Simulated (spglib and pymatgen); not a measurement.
## Cd2Re2O7: one structure

A powder of Cd₂Re₂O₇ is cubic.

Simulated powder pattern, Mo Kα, λ = 0.71073 Å (kinematic, ideal powder, no thermal factors, no anomalous dispersion; the 18 strongest lines at most, above 1 %, up to 2θ = 45°):

```
2θ (°)  I/Imax (%)
------  ----------
6.80           9.6
13.04          6.9
13.62          100
15.74           39
20.49          2.7
22.33           48
23.36          2.2
25.94          1.6
26.24           52
27.43           14
28.29          2.1
30.48          2.5
31.78          8.1
34.72           22
35.65           19
39.18           14
41.67           16
```

Assign Miller indices and find the cell.

Centring F, a = 10.384 Å, b = 10.384 Å, c = 10.384 Å, α = 90.00°, β = 90.00°, γ = 90.00°. Lines: 6.80° (111), 13.04° (311), 13.62° (222), 15.74° (400), 20.49° (333)+(511), 22.33° (440), 23.36° (531), 25.94° (533), 26.24° (622), 27.43° (444), 28.29° (551)+(711), 30.48° (731)+(553), 31.78° (800), 34.72° (662), 35.65° (840), 39.18° (844), 41.67° (10 2 2)+(666). The structure behind the pattern has space group Fd-3m, origin choice 1 (No. 227); the lines alone need not fix it.

Coordinates from mp-16783 of the Materials Project (computed, not measured). By spglib and pymatgen, symprec 0.01 Å.
